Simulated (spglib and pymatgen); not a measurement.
Space group I4/mmm (No. 139); a = b = 4.044 Å, c = 9.961 Å, α = β = γ = 90.00°

| atom | site | symmetry | x | y | z |
|---|---|---|---|---|---|
| Tb | 2a | 4/mmm | 0.0000 | 0.0000 | 0.0000 |
| Si | 4e | 4mm | 0.0000 | 0.0000 | 0.3776 |
| Rh | 4d | -4m2 | 0.0000 | 0.5000 | 0.2500 |

**Question.** Generate every atomic position in the conventional cell.

**Answer.** 10 atoms, in fractional coordinates:

| atom | x | y | z |
|---|---|---|---|
| Tb | 0.0000 | 0.0000 | 0.0000 |
| Tb | 0.5000 | 0.5000 | 0.5000 |
| Si | 0.0000 | 0.0000 | 0.3776 |
| Si | 0.0000 | 0.0000 | 0.6224 |
| Si | 0.5000 | 0.5000 | 0.1224 |
| Si | 0.5000 | 0.5000 | 0.8776 |
| Rh | 0.0000 | 0.5000 | 0.2500 |
| Rh | 0.0000 | 0.5000 | 0.7500 |
| Rh | 0.5000 | 0.0000 | 0.2500 |
| Rh | 0.5000 | 0.0000 | 0.7500 |

Coordinates from mp-3097 of the Materials Project (computed, not measured). (spglib and pymatgen; tolerance 0.01 Å.)
